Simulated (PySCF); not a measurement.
From computed data to an observable: oscillator strength and radiative lifetime

2,2,2-trifluoroethyl 2,2-dimethylpropanoate (C7H11F3O2), SMILES CC(C)(C)C(=O)OCC(F)(F)F.

Coordinates come from a PBE0-D3(BJ)/def2-SVP optimisation. Other conformers were not sampled.

PySCF with TDA-PBE0/def2-SVP puts the first singlet state with f over 0.02 at 8.35 eV (vertical), with the transition dipole (-0.475, 0.029, 0.098) in atomic units.

Find the oscillator strength, the wavelength and the radiative lifetime that this transition would have in vacuum if emission retraced absorption.


|μ|² = 0.2361 au, so |μ| = 1.23 D. ΔE = 8.35/27.211 = 0.3069 hartree. f = (2/3) ΔE |μ|² = 0.048 (the program prints 0.048).
λ = 1239.84/8.35 = 148 nm; ν = 67347 cm⁻¹.
Einstein's coefficient A = 0.6670 ν² f s⁻¹ (ν in cm⁻¹) = 1.5e8 s⁻¹, so τ = 1/A = 6.8 ns. This state is S3; the lower singlets have f = 0.004, 0.004. The figure is the radiative limit of this one transition; relaxation, internal conversion, crossing to triplets and a medium change what is measured.
